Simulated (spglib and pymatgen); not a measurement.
# Pr2MgCu2: a form to analyse

Space group P4/mbm (No. 127); a = 7.8564 Å, b = 7.8564 Å, c = 3.8373 Å, α = 90.00°, β = 90.00°, γ = 90.00°

| atom | site | symmetry | x | y | z |
|---|---|---|---|---|---|
| Pr | 4h | m.2m | 0.1707 | 0.3293 | 0.5000 |
| Mg | 2a | 4/m.. | 0.0000 | 0.0000 | 0.0000 |
| Cu | 4g | m.2m | 0.3792 | 0.1208 | 0.0000 |

**Question.** List the strongest reflections for Cu Kα radiation (λ = 1.54184 Å).

**Answer.** Simulated powder pattern, Cu Kα, λ = 1.54184 Å (kinematic, ideal powder, no thermal factors, no anomalous dispersion; the 30 strongest lines at most, above 1 %, up to 2θ = 90°):

| 2θ (°) | I/Imax (%) | hkl |
|---|---|---|
| 15.95 | 22 | (110) |
| 22.64 | 11 | (200) |
| 23.18 | 4.9 | (001) |
| 25.35 | 15 | (210) |
| 32.23 | 3.9 | (220) |
| 32.62 | 22 | (201) |
| 34.61 | 100 | (211) |
| 36.16 | 25 | (310) |
| 41.44 | 5.0 | (320) |
| 46.22 | 6.2 | (400) |
| 47.38 | 11 | (002) |
| 47.73 | 12 | (410) |
| 48.02 | 3.2 | (321) |
| 49.20 | 9.7 | (330) |
| 53.71 | 14 | (411) |
| 54.49 | 3.8 | (212) |
| 55.07 | 8.7 | (331) |
| 61.02 | 10 | (312) |
| 64.74 | 2.4 | (322) |
| 65.25 | 5.6 | (511) |
| 68.35 | 3.6 | (402) |
| 68.85 | 10 | (521) |
| 69.53 | 7.7 | (412) |
| 70.70 | 6.4 | (332) |
| 72.14 | 2.5 | (600) |
| 74.66 | 5.2 | (531) |
| 76.94 | 4.0 | (601) |
| 79.79 | 8.4 | (213) |
| 81.43 | 2.8 | (621) |
| 82.55 | 3.4 | (541) |

The structure is the DFT-relaxed one (GGA, GGA+U or r2SCAN) of Materials Project entry mp-1205577. By spglib and pymatgen, symprec 0.01 Å.
